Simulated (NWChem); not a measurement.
System meant: C4H4ClF; SMILES C=C/C=C(\F)Cl

NWChem input:

```
start job
memory heap 200 mb stack 900 mb global 1100 mb
geometry units angstroms noautoz
  C      0.481312    -3.108308     0.000000
  C     -0.185959    -1.930634     0.000000
  C      0.459031    -0.631041     0.000000
  C     -0.218385     0.541630     0.000000
  F     -1.552245     0.603620     0.000000
  Cl     0.519490     2.102302     0.000000
  H      1.582905    -3.144744     0.000000
  H     -0.055091    -4.068433     0.000000
  H     -1.288922    -1.932735     0.000000
  H      1.557358    -0.573535     0.000000
end
basis spherical
  C library def2-svp
  F library def2-svp
  Cl library def2-svp
  H library def2-svp
end
dft
  odft
  mult 2
  xc xpbe96 cpbe96
  iterations 150
  mulliken
end
task dft energy
```

End of the output:

```
 Summary of "ao basis" -> "" (spherical)
 ------------------------------------------------------------------------------
       Tag                 Description            Shells   Functions and Types
 ---------------- ------------------------------  ------  ---------------------
 C                          def2-svp                 6       14   3s2p1d
 F                          def2-svp                 6       14   3s2p1d
 Cl                         def2-svp                 8       18   4s3p1d
 H                          def2-svp                 3        5   2s1p

  pbe96 is a nonlocal functional; adding pw91lda local functional.

                                 NWChem DFT Module
                                 -----------------

 Summary of "ao basis" -> "ao basis" (spherical)
 ------------------------------------------------------------------------------
       Tag                 Description            Shells   Functions and Types
 ---------------- ------------------------------  ------  ---------------------
 C                          def2-svp                 6       14   3s2p1d
 F                          def2-svp                 6       14   3s2p1d
 Cl                         def2-svp                 8       18   4s3p1d
 H                          def2-svp                 3        5   2s1p

      Symmetry analysis of basis
      --------------------------

        a'         79
        a"         29

  number of electrons :                   54
  multiplicity        :                    2
 ------------------------------------------------------------------------
  no. of electrons and multiplicity not compatible                  54
 ------------------------------------------------------------------------
 ------------------------------------------------------------------------
  current input line :
    28: task dft energy
 ------------------------------------------------------------------------
 ------------------------------------------------------------------------
 There is an error in the input file
 ------------------------------------------------------------------------
 For more information see the NWChem manual at https://nwchemgit.github.io

0: no. of electrons and multiplicity not compatible:Received an Error in Communication
```

Problem. What is wrong, and how is it mended?

Solution. The input was rejected before any calculation. Cause: the multiplicity doesn't fit the number of electrons (an even count wants an odd multiplicity, and the reverse). This input runs:
```
start job
memory heap 200 mb stack 900 mb global 1100 mb
geometry units angstroms noautoz
  C      0.481312    -3.108308     0.000000
  C     -0.185959    -1.930634     0.000000
  C      0.459031    -0.631041     0.000000
  C     -0.218385     0.541630     0.000000
  F     -1.552245     0.603620     0.000000
  Cl     0.519490     2.102302     0.000000
  H      1.582905    -3.144744     0.000000
  H     -0.055091    -4.068433     0.000000
  H     -1.288922    -1.932735     0.000000
  H      1.557358    -0.573535     0.000000
end
basis spherical
  * library def2-svp
end
dft
  xc xpbe96 cpbe96
  iterations 150
  mulliken
end
task dft energy
```
It converges to -714.01024 Ha (PBE/def2-SVP).
